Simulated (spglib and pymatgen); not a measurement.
## Ta$_{7}$(B$_{4}$Ru$_{3}$)$_{2}$ structure problem

Space group P6/m (No. 175); a = b = 9.539 Å, c = 3.104 Å, α = β = 90.00°, γ = 120.00°

```tsv
atom	site	symmetry	x	y	z
Ta	1a	6/m..	0.0000	0.0000	0.0000
Ta	6j	m..	0.3622	0.0865	0.0000
B	2c	-6..	0.3333	0.6667	0.0000
B	6k	m..	0.0654	0.2188	0.5000
Ru	6k	m..	0.1536	0.5141	0.5000
```

### Question
Compute the powder pattern for Mo Kα radiation (λ = 0.71073 Å).

### Answer
Simulated powder pattern, Mo Kα, λ = 0.71073 Å (kinematic, ideal powder, no thermal factors, no anomalous dispersion; the 30 strongest lines at most, above 1 %, up to 2θ = 45°):

```csv
2θ (°),I/Imax (%),hkl
13.07,30,(2 1 -3 0)+(1 2 -3 0)
13.15,8.9,(0001)
14.05,18,(1 0 -1 1)
14.83,9.4,(3 0 -3 0)
15.70,11,(1 1 -2 1)
17.84,71,(3 1 -4 0)+(1 3 -4 0)
18.58,100,(2 1 -3 1)+(1 2 -3 1)
19.87,41,(3 0 -3 1)
21.61,7.7,(3 2 -5 0)+(2 3 -5 0)
21.66,8.3,(2 2 -4 1)
22.23,6.9,(3 1 -4 1)+(1 3 -4 1)
22.74,9.6,(1 4 -5 0)+(4 1 -5 0)
26.31,14,(2 4 -6 0)+(4 2 -6 0)
26.47,14,(0002)
27.71,5.0,(5 1 -6 0)+(1 5 -6 0)
29.52,31,(2 4 -6 1)+(4 2 -6 1)
29.63,7.4,(2 1 -3 2)+(1 2 -3 2)
30.79,14,(1 5 -6 1)+(5 1 -6 1)
31.17,9.5,(5 2 -7 0)+(2 5 -7 0)
32.11,26,(3 1 -4 2)+(1 3 -4 2)
32.80,5.0,(6 0 -6 1)
33.96,20,(5 2 -7 1)+(2 5 -7 1)
35.17,5.1,(1 4 -5 2)+(4 1 -5 2)
35.45,4.9,(6 1 -7 1)+(1 6 -7 1)
37.67,9.5,(2 4 -6 2)+(4 2 -6 2)
37.90,4.8,(1 7 -8 0)+(7 1 -8 0)
39.26,6.8,(4 5 -9 0)+(5 4 -9 0)
41.34,7.6,(5 2 -7 2)+(2 5 -7 2)
41.58,6.0,(4 5 -9 1)+(5 4 -9 1)
42.42,8.4,(2 1 -3 3)+(1 2 -3 3)
```

The structure is the DFT-relaxed one (GGA, GGA+U or r2SCAN) of Materials Project entry mp-1191981. (spglib and pymatgen; tolerance 0.01 Å.)
